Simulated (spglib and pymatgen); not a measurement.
An unreduced description of a crystal follows.

```
CELL_PARAMETERS angstrom
     -2.37509    -3.63622    -3.61028
      5.20496    -5.37042     1.98483
     -5.73741    -5.37073     0.34866
ATOMIC_POSITIONS crystal
  Co 0.96143 0.25233 0.09093
  Co 0.96143 0.75233 0.59093
  La 0.51778 0.50242 0.07958
  La 0.49508 0.50224 0.60228
  La 0.42778 0.00242 0.57958
  La 0.40508 0.00224 0.10228
  O  0.44958 0.79516 0.30339
  O  0.04506 0.71172 0.79505
  O  0.02086 0.50559 0.51077
  O  0.04836 0.29516 0.80339
  O  0.87780 0.79294 0.38681
  O  0.06232 0.00559 0.01077
  O  0.86054 0.49907 0.17109
  O  0.46956 0.21172 0.29505
  O  0.90200 0.99907 0.67109
  O  0.45330 0.29294 0.88681
  O  0.87450 0.20950 0.37847
  O  0.47328 0.70950 0.87847
  Ru 0.96143 0.25233 0.59093
  Ru 0.96143 0.75233 0.09093
```

Task: What is the symmetry of this crystal? Give space group, standard cell and sites.

Result: Monoclinic, point group 2/m, Pearson symbol mP20; the primitive cell holds 20 atoms. Sites, in one of the equivalent choices of origin:

Space group P2₁/c (No. 14); a = 5.4760 Å, b = 5.6478 Å, c = 9.4448 Å, α = γ = 90.00°, β = 124.99°

| atom | site | symmetry | x | y | z |
|---|---|---|---|---|---|
| La | 4e | 1 | 0.2386 | 0.4550 | 0.2499 |
| Co | 2d | -1 | 0.5000 | 0.0000 | 0.5000 |
| Ru | 2a | -1 | 0.0000 | 0.0000 | 0.0000 |
| O | 4e | 1 | 0.7447 | 0.2123 | 0.0406 |
| O | 4e | 1 | 0.1696 | 0.2006 | 0.4572 |
| O | 4e | 1 | 0.3334 | 0.0207 | 0.2533 |

Coordinates from mp-1211319 of the Materials Project (computed, not measured). Analysis: spglib and pymatgen, 0.01 Å.
